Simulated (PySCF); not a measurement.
Gas-phase reaction: 3 In(CH₃)₃.NH₃ = 3 In(CH₃)₂NH₂ + 6 H + C₃H₆ (cyclic)

Energies from PySCF, thermal terms from the rigid-rotor harmonic-oscillator model, ideal gas at 1 bar. † marks an energy on the PBE0/def2-TZVP geometry and frequencies; other levels use their own. Open shells (unrestricted): H (multiplicity 2); the rest are closed-shell singlets. In: scalar-relativistic def2 core potential, no spin-orbit coupling. Adducts (In(CH₃)₃.NH₃) have no counterpoise correction, and HF, PBE, BLYP, B3LYP and PBE0 lack dispersion. In(CH₃)₃.NH₃, In(CH₃)₂NH₂: computed as isolated molecules; such fragments, hydroxides, amides, oligomers or adducts are transient or little studied in the gas.

HF/def2-TZVP† gives ΔH°(298 K) = 1265 kJ.

**Question.** What do PBE0/def2-TZVP, PBE/def2-TZVP†, ωB97M-V/def2-TZVP† give?

**Answer.** PBE0/def2-TZVP: 1542 kJ; PBE/def2-TZVP†: 1517 kJ; ωB97M-V/def2-TZVP†: 1610 kJ. For scale, ΔH°(298 K) is 1265 kJ at this level, 1610 kJ at ωB97M-V/def2-TZVP†, and runs from 1265 to 1702 kJ over the 14 levels computed.
